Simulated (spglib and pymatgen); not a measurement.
```cif
data_Ba8Be104
_chemical_formula_sum 'Ba8 Be104'
_space_group_name_H-M_alt 'Fm-3c'
_space_group_IT_number 226
_space_group_name_Hall '-F 4a 2 3'
_cell_length_a 10.64468
_cell_length_b 10.64468
_cell_length_c 10.64468
_cell_angle_alpha 90.000
_cell_angle_beta 90.000
_cell_angle_gamma 90.000
loop_
_atom_site_label
_atom_site_type_symbol
_atom_site_symmetry_multiplicity
_atom_site_Wyckoff_symbol
_atom_site_fract_x
_atom_site_fract_y
_atom_site_fract_z
_atom_site_occupancy
Ba1 Ba 8 a 0.25000 0.25000 0.25000 1
Be1 Be 96 i 0.00000 0.10747 0.17401 1
Be2 Be 8 b 0.00000 0.00000 0.00000 1
```

### Question
Which lines does a powder of this crystal give with Cu Kα radiation (λ = 1.54184 Å)?

### Answer
Simulated powder pattern, Cu Kα, λ = 1.54184 Å (kinematic, ideal powder, no thermal factors, no anomalous dispersion; the 30 strongest lines at most, above 1 %, up to 2θ = 90°):

```json
[
 {"2θ (°)": "16.66", "d (Å)": "5.322", "I/Imax (%)": "78", "hkl": "(200)"},
 {"2θ (°)": "23.64", "d (Å)": "3.763", "I/Imax (%)": "100", "hkl": "(220)"},
 {"2θ (°)": "29.06", "d (Å)": "3.073", "I/Imax (%)": "46", "hkl": "(222)"},
 {"2θ (°)": "33.68", "d (Å)": "2.661", "I/Imax (%)": "23", "hkl": "(400)"},
 {"2θ (°)": "37.80", "d (Å)": "2.380", "I/Imax (%)": "73", "hkl": "(420)"},
 {"2θ (°)": "41.56", "d (Å)": "2.173", "I/Imax (%)": "61", "hkl": "(422)"},
 {"2θ (°)": "48.37", "d (Å)": "1.882", "I/Imax (%)": "12", "hkl": "(440)"},
 {"2θ (°)": "50.74", "d (Å)": "1.799", "I/Imax (%)": "3.4", "hkl": "(531)"},
 {"2θ (°)": "51.51", "d (Å)": "1.774", "I/Imax (%)": "21", "hkl": "(442)+(600)"},
 {"2θ (°)": "54.52", "d (Å)": "1.683", "I/Imax (%)": "27", "hkl": "(620)"},
 {"2θ (°)": "57.42", "d (Å)": "1.605", "I/Imax (%)": "15", "hkl": "(622)"},
 {"2θ (°)": "60.23", "d (Å)": "1.536", "I/Imax (%)": "7.9", "hkl": "(444)"},
 {"2θ (°)": "62.97", "d (Å)": "1.476", "I/Imax (%)": "17", "hkl": "(640)"},
 {"2θ (°)": "65.63", "d (Å)": "1.422", "I/Imax (%)": "29", "hkl": "(642)"},
 {"2θ (°)": "70.81", "d (Å)": "1.331", "I/Imax (%)": "3.7", "hkl": "(800)"},
 {"2θ (°)": "73.34", "d (Å)": "1.291", "I/Imax (%)": "20", "hkl": "(820)+(644)"},
 {"2θ (°)": "75.84", "d (Å)": "1.254", "I/Imax (%)": "11", "hkl": "(822)+(660)"},
 {"2θ (°)": "78.30", "d (Å)": "1.221", "I/Imax (%)": "7.2", "hkl": "(662)"},
 {"2θ (°)": "80.75", "d (Å)": "1.190", "I/Imax (%)": "6.7", "hkl": "(840)"},
 {"2θ (°)": "83.18", "d (Å)": "1.161", "I/Imax (%)": "11", "hkl": "(842)"},
 {"2θ (°)": "85.59", "d (Å)": "1.135", "I/Imax (%)": "4.3", "hkl": "(664)"}
]
```

Coordinates from mp-30425 of the Materials Project (computed, not measured). Analysis: spglib and pymatgen, 0.01 Å.
